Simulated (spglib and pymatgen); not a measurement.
```yaml
crystal:
  lattice:
    - [0.00000, 4.51714, 4.51714]
    - [4.51714, 0.00000, 4.51714]
    - [4.51714, 4.51714, 0.00000]
  atoms:
    - { symbol: Mn, position: [0.00000, 0.00000, 0.00000] }
    - { symbol: Cu, position: [0.50000, 0.00000, 0.00000] }
    - { symbol: Cu, position: [0.50000, 0.00000, 0.50000] }
    - { symbol: Cu, position: [0.00000, 0.50000, 0.50000] }
    - { symbol: Cu, position: [0.00000, 0.50000, 0.00000] }
    - { symbol: Cu, position: [0.50000, 0.50000, 0.00000] }
    - { symbol: Cu, position: [0.00000, 0.00000, 0.50000] }
    - { symbol: O, position: [0.58105, 0.13965, 0.13965] }
    - { symbol: O, position: [0.41895, 0.86035, 0.86035] }
    - { symbol: O, position: [0.86035, 0.86035, 0.41895] }
    - { symbol: O, position: [0.13965, 0.13965, 0.58105] }
    - { symbol: O, position: [0.13965, 0.58105, 0.13965] }
    - { symbol: O, position: [0.86035, 0.41895, 0.86035] }
    - { symbol: O, position: [0.86035, 0.86035, 0.86035] }
    - { symbol: O, position: [0.13965, 0.13965, 0.13965] }
```

Question: Compute the reciprocal basis b1, b2, b3 (a_i·b_j = 2π δ_ij).

Answer: rows in 1/Å:
```
-0.6955   0.6955   0.6955
 0.6955  -0.6955   0.6955
 0.6955   0.6955  -0.6955
```

Zone volume 1.346 Å⁻³.

Question: Reduce the Γ-centred 7×7×7 Monkhorst–Pack mesh by symmetry and time reversal: how many points are left?

Answer: 20 of 343.

Structure: Materials Project mp-754068, relaxed with DFT. (spglib and pymatgen; tolerance 0.01 Å.)
